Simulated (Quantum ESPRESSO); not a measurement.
## Quadrupole interaction in GeTe

```
CELL_PARAMETERS angstrom
      2.09450     1.20926     3.67903
     -2.09450     1.20926     3.67903
      0.00000    -2.41851     3.67903
ATOMIC_POSITIONS crystal
  Ge 0.99223 0.99223 0.99223
  Te 0.52878 0.52878 0.52878
```
The geometry is a computed Materials Project entry, not a measured one. It is GeTe in R3m. Stability against distortions was not tested. Forces on the atoms reach 0.20 eV/Å at this level.

Principal values are ordered |Vxx| ≤ |Vyy| ≤ |Vzz|, η = (Vxx − Vyy)/Vzz, and C_Q = eQVzz/h is given by its size. Cores are frozen. Ge, Te had no test against all-electron runs. Spin–orbit coupling is left out, a limit on Te.

Quadrupole moments taken as inputs (sizes, barn, from the tables of PySCF and pymatgen): ⁷³Ge 0.196.

### Question
What do the calculations give at each independent site (field gradients by PBE PAW (JTH datasets; density from pw.x of a modified build of Quantum ESPRESSO, gradients reconstructed from it by a script), 20 Ha, k-mesh 7×7×7 through Γ)?

### Answer
```
site         site symmetry  Vzz (10²¹ V/m²)   η_Q  ∣C_Q∣ (MHz)
-----------  -------------  ---------------  ----  -----------
Ge (atom 1)             3m            -1.11  0.00  5.25 (⁷³Ge)
Te (atom 2)             3m            -5.26  0.00            –
```
